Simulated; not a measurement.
Band structure of MnAs (P6_3/mmc, 8 atoms in the cell).

```yaml
crystal:
  lattice:
    - [3.48227, 0.00000, 0.00000]
    - [-1.74114, 3.01574, 0.00000]
    - [0.00000, 0.00000, 11.74789]
  atoms:
    - { symbol: Mn, position: [0.33333, 0.66667, 0.12500], spin: 4.0 }
    - { symbol: Mn, position: [0.66667, 0.33333, 0.62500], spin: 4.0 }
    - { symbol: Mn, position: [0.66667, 0.33333, 0.87500], spin: 4.0 }
    - { symbol: Mn, position: [0.33333, 0.66667, 0.37500], spin: 4.0 }
    - { symbol: As, position: [0.00000, 0.00000, 0.00000] }
    - { symbol: As, position: [0.00000, 0.00000, 0.50000] }
    - { symbol: As, position: [0.33333, 0.66667, 0.75000] }
    - { symbol: As, position: [0.66667, 0.33333, 0.25000] }
```
(The spins are starting values, not results.)

Method of the run: PBE (plane waves, PAW).

Settings: kpoints.mp_grid.grid = 4 4 1; hamiltonian.xc = pbe; hamiltonian.pseudopotentials = {kind: paw} (the program's default PAW files); magnetization.spin_polarized = true; scf.occupations.method = gaussian; scf.occupations.width = 0.136 eV; kpoints.band_path.npoints = 8.

The starting cell was generated: these elements placed on a structure prototype, without a prior relaxation; it need not be a known phase or ordering of this composition. Its lattice was rescaled by a random factor within 2.5 % of one. The magnetic order is the one reached from the typed start; others were not searched systematically. The program warned that, by what it read of turns of the moments, another magnetic order lies lower.

Levels in eV from the Fermi level, bands 63 to 70 of the first spin channel:
```
point     63     64     65     66     67     68    69    70
-----  -----  -----  -----  -----  -----  -----  ----  ----
Γ      -0.94   0.82   1.23   1.23   2.51   2.51  2.66  2.66
M      -1.71  -1.58  -1.48  -0.21   0.12   0.85  0.90  1.70
K      -1.48  -1.21  -1.20  -0.41  -0.41  -0.11  0.44  0.44
A      -0.21  -0.21   1.67   1.67   1.67   1.67  3.39  3.39
L      -1.53  -1.53  -0.60  -0.60   0.07   0.07  1.59  1.59
H      -1.36  -1.36  -0.70  -0.70  -0.66  -0.66  0.87  0.87
```

Bands cross the Fermi level along this path, so the cell is metallic at this level.

The net moment of the cell came out as 11.75 μB.

Keys are those of the program.
